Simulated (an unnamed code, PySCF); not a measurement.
Gas-phase reaction (SMILES): C1=CCC=C1 + 7 [H][H] (H2) -> 5 C (CH4); energy of full hydrogenation.

Each molecule is optimised on its own at B3LYP-D3(BJ)/def2-TZVP (unnamed code), one conformer each, not searched for the lowest. Cores are frozen in the correlated levels unless marked. No spin-orbit coupling. No relativistic terms. Basis-set limits of correlation are two-point, X^-3; Hartree-Fock from the larger set. The bracket is a focal-point correction in the basis named. Unstable Hartree-Fock reference: C1=CCC=C1. Thermal terms are rigid-rotor harmonic-oscillator values from B3LYP-D3(BJ) frequencies (unnamed code or PySCF) at 298.15 K and 1 atm. 1 Eh = 627.5095 kcal/mol.

| species | E, RI-MP2/CBS(aug-cc-pVTZ,aug-cc-pVQZ)+[CCSD(T)-MP2]/aug-cc-pVTZ (unnamed code) (Eh) | E, wB97M-V/def2-TZVPD (unnamed code) (Eh) | H - E (Eh) | G - E (Eh) |
|---|---|---|---|---|
| C1=CCC=C1 | -193.83515 | -194.08046 | 0.09742 | 0.06639 |
| [H][H] (H2) | -1.17524 | -1.16077 | 0.01336 | -0.00144 |
| C (CH4) | -40.46129 | -40.49098 | 0.04840 | 0.02728 |

Q: Work out ΔE and ΔH, ΔG, ΔS and the equilibrium constant at 298.15 K at the first level, then ΔH at the second.

A: 
1. ΔE = [5×(-40.46129)] - [(-193.83515) + 7×(-1.17524)] = -0.24462 Eh = -153.5 kcal/mol at RI-MP2/CBS(aug-cc-pVTZ,aug-cc-pVQZ)+[CCSD(T)-MP2]/aug-cc-pVTZ.
2. The terms H - E add up to 0.05106 Eh, so ΔH = (-0.24462 + (0.05106))×627.5095 = -121.5 kcal/mol.
3. The terms G - E add up to 0.08009 Eh, so ΔG = -103.2 kcal/mol, and ΔS = (0.05106 - (0.08009))×627509.5/298.15 = -61.1 cal/(mol K).
4. log10 K = -ΔG/(RT ln 10) = 75.6, with RT ln 10 = 1.3642 kcal/mol.
5. With ΔH and ΔS taken as constant, ΔG changes sign near ΔH/ΔS = 1990 K, a rough figure that leaves out heat capacities.
6. At wB97M-V/def2-TZVPD the same steps give ΔE = -156.3 and ΔH = -124.2 kcal/mol, a shift of -2.7 from the first level.
7. These values are not checked against measurement here, since the tables used lack a sound gas-phase enthalpy of formation for at least one species.
